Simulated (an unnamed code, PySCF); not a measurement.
Zn(Br)(GeH3) (BrGeH3Zn), SMILES [GeH3][Zn][Br]. Atoms are numbered in the order given.

```xyz
6

Zn     0.0000     0.0000    -0.0590
Br     0.0000     0.0000    -2.3061
Ge     0.0000     0.0000     2.3087
H      1.2413     0.7167     2.8682
H     -1.2413     0.7167     2.8682
H      0.0000    -1.4333     2.8682
```
Charge 0, spin multiplicity 1.

The structure is a stationary point at ωB97X-D3(BJ)/def2-SVP. The structure was generated by enumeration; whether it is a known compound was not checked.

Vertical ionisation energy (IE) and electron affinity (EA) in eV. Rows of orbital energies are one-electron estimates. Where ΔSCF, EOM or ADC give a negative EA the extra electron is unbound and the value depends on the basis.

| level | IE | EA |
|---|---|---|
| −ε(HOMO), −ε(LUMO), ωB97X/def2-TZVPD (PySCF) | 10.31 | -0.59 |
| −ε(HOMO), −ε(LUMO), PBE/def2-TZVPD (PySCF) | 7.07 | 1.80 |
| ΔSCF, CAM-B3LYP/def2-SVPD (unnamed code), final states of multiplicity 2 and 2 | 10.27 | -0.33 |
| ΔSCF, PBE/def2-SVPD (unnamed code), final states of multiplicity 2 and 2 | ? | ? |

Question: Fill in the missing entries. (Estimate from the structure and the level; the computed values follow.)

Answer: 
- ΔSCF, PBE/def2-SVPD (unnamed code), final states of multiplicity 2 and 2, IE: 9.86
- ΔSCF, PBE/def2-SVPD (unnamed code), final states of multiplicity 2 and 2, EA: -0.13

Question: What vertical singlet–triplet gap does ΔSCF give with CAM-B3LYP/def2-SVPD (unnamed code) and with PBE/def2-SVPD (unnamed code)? (An estimate is asked for; the answer gives what the named calculation found.)

Answer: 5.42 and 5.08 eV (triplet above singlet where positive).
